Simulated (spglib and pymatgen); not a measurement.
# CeGdN₂ in P4/mmm

Space group P4/mmm (No. 123); a = 3.5658 Å, b = 3.5658 Å, c = 5.0156 Å, α = 90.00°, β = 90.00°, γ = 90.00°

```tsv
atom	site	symmetry	x	y	z
Ce	1d	4/mmm	0.5000	0.5000	0.5000
Gd	1a	4/mmm	0.0000	0.0000	0.0000
N	1b	4/mmm	0.0000	0.0000	0.5000
N	1c	4/mmm	0.5000	0.5000	0.0000
```

Problem. Describe the stacking of atomic layers parallel to (110) and the surface mesh of an ideal cut.

Solution. Surface mesh 5.016 Å × 5.043 Å, angle 90.0°, area 25.29 Å². The stacking repeats (up to a lateral shift) every 2.521 Å. Layers (atoms within 0.1 Å grouped), per mesh:

```csv
layer,height (Å),atoms,gap to next (Å)
1,0.00,Ce Gd N2,2.52
```

The structure is the DFT-relaxed one (GGA, GGA+U or r2SCAN) of Materials Project entry mp-1226544. Analysis: spglib and pymatgen, 0.01 Å.
